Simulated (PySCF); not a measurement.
Level of theory: PBE-D3(BJ)/def2-TZVP // PBE0-D3(BJ)/def2-SVP in PySCF 2.14.0. Isolated molecules, 0 K electronic values unless said otherwise. One relaxed conformer stands for a flexible species; it need not be the lowest. Excitations are Tamm–Dancoff values on a coarser integration grid. The basis has no diffuse functions, so Rydberg states are missing or too high.

Reference species (SMILES): `C[O][Ge]([O]C)([O]C)[O]C` (neutral, multiplicity 1).

```json
{
  "S1 oscillator strength": "0.011",
  "S1–T1 gap (TDA)": "0.31 eV"
}
```

Changed species: `C[O][Ge]([Br])([Br])[Br]` (C–O–Ge–Br torsion 60°) (1 of 4 Br replaced by OCH3; the reference has 4 of 4 Br replaced by OCH3).

Question: Predict the effect on the S1 oscillator strength and S1–T1 gap (TDA).

Answer: the S1 oscillator strength hardly moves; the S1–T1 gap (TDA) falls by 0.10 eV, to 0.21 eV.
